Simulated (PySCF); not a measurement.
Vertical excitations of a molecule CH6O2Si2 from TDA-CAM-B3LYP/def2-SVPD run with PySCF 2.14.0, as energy in eV (oscillator strength): 5.06 (0.005), 7.11 (0.041), 7.18 (0.020), 7.27 (0.102), 7.52 (0.027), 7.72 (0.009), 7.84 (0.071), 8.06 (0.145), 8.23 (0.052), 8.32 (0.017). Lowest triplet (TDA): 4.39 eV. Geometry optimised at ωB97X-D3(BJ)/def2-SVP. Other conformers were not sampled.

Problem. Which molecule gave these data?
A. O=C(O)[SiH2][SiH3]
B. O=C[SiH2][SiH2]O
C. O[Si@@H]1C[SiH2]O1
D. C[SiH]1O[SiH2]O1

Solution. A, O=C(O)[SiH2][SiH3]
